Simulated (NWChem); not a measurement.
# C4H4ClF; SMILES C=C/C=C(\F)Cl

```xyz
10

C      0.4736    -3.1225     0.0000
C     -0.1898    -1.9427     0.0000
C      0.4593    -0.6451     0.0000
C     -0.2143     0.5297     0.0000
F     -1.5480     0.5960     0.0000
Cl     0.5285     2.0880     0.0000
H      1.5751    -3.1624     0.0000
H     -0.0658    -4.0809     0.0000
H     -1.2928    -1.9412     0.0000
H      1.5578    -0.5912     0.0000
```
Atoms are numbered in this order, from 1.

Results from NWChem. Pople sets run with spherical d functions. All runs use the structure optimised with PBE-D3(BJ)/def2-SVP. Level MN15/6-31G*: energy and gradient on several grids; changes count from the extra-fine grid, which is no exact limit either.

Problem. Which is the coarsest grid (xcoarse; fine; coarse; medium; xfine) from which on the energy stays within 500 μHa and each gradient component within 500 μHa/bohr of xfine?

Solution. coarse.
| grid | size of the energy change (μHa) | largest change of a gradient component (μHa/bohr) | time, medium = 1 (rough) |
|---|---|---|---|
| xcoarse | 3000 | 3000 | about 1 |
| coarse | 300 | 200 | about 1 |
| medium | < 10 | 70 | about 1 |
| fine | < 10 | < 30 | about 1 |
| xfine | < 10 | < 30 | 2 |
